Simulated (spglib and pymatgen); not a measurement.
# Ga₂CuCl₈: a form to analyse

Data:

```xyz
22
Lattice="6.7045 0.0000 0.0000 0.0000 7.4347 0.0000 -0.9362 0.0000 12.3366" Properties=species:S:1:pos:R:3 pbc="T T T"
Ga     5.1210     1.7559     3.8754
Ga     0.6473     5.6787     8.4612
Ga     1.1154     5.4732     2.2929
Ga     4.6529     1.9614    10.0437
Cu     0.0000     0.0000     0.0000
Cu    -0.4681     3.7173     6.1683
Cl     1.8314     7.3418     7.8873
Cl     3.9369     0.0929     4.4493
Cl     3.4689     3.6245    10.6176
Cl     2.2995     3.8102     1.7190
Cl     5.3977     5.5069     7.3346
Cl     0.3707     1.9277     5.0020
Cl    -0.0974     1.7896    11.1703
Cl     5.8658     5.6451     1.1663
Cl     1.8643     7.3854     1.3475
Cl     3.9040     0.0492    10.9891
Cl     4.3721     3.6681     4.8208
Cl     1.3962     3.7665     7.5158
Cl     0.7497     5.7421     4.3948
Cl     5.0186     1.6926     7.9418
Cl     5.4867     2.0248     1.7735
Cl     0.2816     5.4099    10.5631
```

Q: What is the symmetry of this crystal? Give space group, standard cell and sites.

A: Monoclinic, point group 2/m, Pearson symbol mP22; the primitive cell holds 22 atoms. Sites, in one of the equivalent choices of origin:

Space group P2₁/c (No. 14); a = 6.704 Å, b = 7.435 Å, c = 12.372 Å, α = γ = 90.00°, β = 94.34°

```tsv
atom	site	symmetry	x	y	z
Ga	4e	1	0.1923	0.7362	0.1859
Cu	2a	-1	0.0000	0.0000	0.0000
Cl	4e	1	0.6376	0.0125	0.3607
Cl	4e	1	0.1119	0.2593	0.4055
Cl	4e	1	0.2933	0.9934	0.1092
Cl	4e	1	0.8384	0.2723	0.1438
```

Coordinates from mp-29300 of the Materials Project (computed, not measured). Worked out with spglib and pymatgen to 0.01 Å.
